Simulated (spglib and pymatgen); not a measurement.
## ErZnRh: a form to analyse

Space group Pnma (No. 62); a = 6.8606 Å, b = 3.9544 Å, c = 8.0367 Å, α = 90.00°, β = 90.00°, γ = 90.00°

```json
[
 {"atom": "Er", "site": "4c", "symmetry": ".m.", "x": "0.0416", "y": "0.2500", "z": "0.8167"},
 {"atom": "Zn", "site": "4c", "symmetry": ".m.", "x": "0.1345", "y": "0.2500", "z": "0.4369"},
 {"atom": "Rh", "site": "4c", "symmetry": ".m.", "x": "0.2525", "y": "0.2500", "z": "0.1244"}
]
```

List the strongest reflections for Ag Kα radiation (λ = 0.560885 Å).

Simulated powder pattern, Ag Kα, λ = 0.560885 Å (kinematic, ideal powder, no thermal factors, no anomalous dispersion; the 30 strongest lines at most, above 1 %, up to 2θ = 30°):

```
2θ (°)  d (Å)  I/Imax (%)          hkl
------  -----  ----------  -----------
8.00    4.018         6.5        (002)
9.07    3.548         6.5        (011)
10.21   3.152         8.1        (111)
12.34   2.609          14        (202)
12.35   2.607          63        (112)
12.43   2.591          29        (210)
12.91   2.495          34        (103)
13.06   2.466         100        (211)
14.53   2.218          32        (013)
14.65   2.200         9.3        (301)
15.27   2.110          27        (113)
16.22   1.988          31        (302)
16.31   1.977          37        (020)
18.62   1.733          15  (114)+(204)
19.25   1.677         7.2        (401)
20.50   1.576         7.2        (222)
20.53   1.574         6.1        (410)
20.65   1.565         8.3        (105)
20.85   1.550          18        (123)
22.07   1.465         6.3        (412)
22.94   1.410          14        (314)
23.08   1.402          22        (322)
23.70   1.366         7.9        (215)
25.32   1.280          13        (511)
25.33   1.279         6.4        (421)
25.98   1.248          19  (315)+(116)
26.31   1.232         7.4        (132)
26.42   1.227         7.8        (125)
26.66   1.216          13        (231)
27.81   1.167          11        (513)
```

Coordinates from mp-1212903 of the Materials Project (computed, not measured). Worked out with spglib and pymatgen to 0.01 Å.
